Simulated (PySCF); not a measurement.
Gas-phase reaction: 3 SiH + 4 C2H6 → 3 (CH3)2SiH2 + C2H3 (vinyl)

Energies from PySCF, thermal terms from the rigid-rotor harmonic-oscillator model, ideal gas at 1 bar. † marks an energy on the PBE0/def2-TZVP geometry and frequencies; other levels use their own. 6-31G* has spherical d functions here. Open shells (unrestricted): SiH (multiplicity 2, electronic degeneracy 4), C2H3 (vinyl) (multiplicity 2); the rest are closed-shell singlets. Spin-orbit splitting is ignored; it lowers the true energy and changes the entropy of SiH. B3LYP is the form with VWN-RPA correlation. The harmonic model lacks anharmonicity and excited electronic states, which grow with temperature; levels with a mode under 35 cm⁻¹ are left out. Internal rotation in C2H6, (CH3)2SiH2 is treated as a harmonic vibration of one conformer, which makes the entropy rough.

| level | ΔE electronic, kJ | ΔH°(298 K), kJ | ΔS°(298 K), J/K | ΔG°(2000 K), kJ |
|---|---|---|---|---|
| B3LYP/6-31G* | -596 | -620 | -379 | 34 |
| PBE/def2-SVP | -671 | -695 | -378 | -46 |
| PBE0/def2-QZVP† | -710 | -735 | -381 | -81 |
| PBE0/def2-SVP† | -674 | -699 | -381 | -44 |
| r2SCAN/def2-TZVP† | -769 | -794 | -381 | -139 |
ΔH° is lowest at r2SCAN/def2-TZVP† and highest at B3LYP/6-31G*. No reference value is set beside these.
